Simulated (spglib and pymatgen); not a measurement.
Ba₂YTlCu₂O₇: tetragonal, a = 3.8782 Å, b = 3.8782 Å, c = 12.8104 Å, α = 90.00°, β = 90.00°, γ = 90.00°.

Question: Compute d for (111) and (-1 2 -1) and their interplanar angle.

Answer: d(111) = 2.682 Å, d(-1 2 -1) = 1.719 Å, angle between normals 73.8°; both lie in the zone [-1 0 1].

Question: Compute d for (1 -1 1) and (0 2 -1) and their interplanar angle.

Answer: d(1 -1 1) = 2.682 Å, d(0 2 -1) = 1.917 Å, angle between normals 135.6°; both lie in the zone [-1 1 2].

Question: Give the spacings of the planes (-1 2 2) and (-1 3 -1) and the angle between them.

Answer: d(-1 2 2) = 1.674 Å, d(-1 3 -1) = 1.221 Å, angle between normals 22.1°; both lie in the zone [-8 -3 -1].

Coordinates from mp-654374 of the Materials Project (computed, not measured). Worked out with spglib and pymatgen to 0.01 Å.
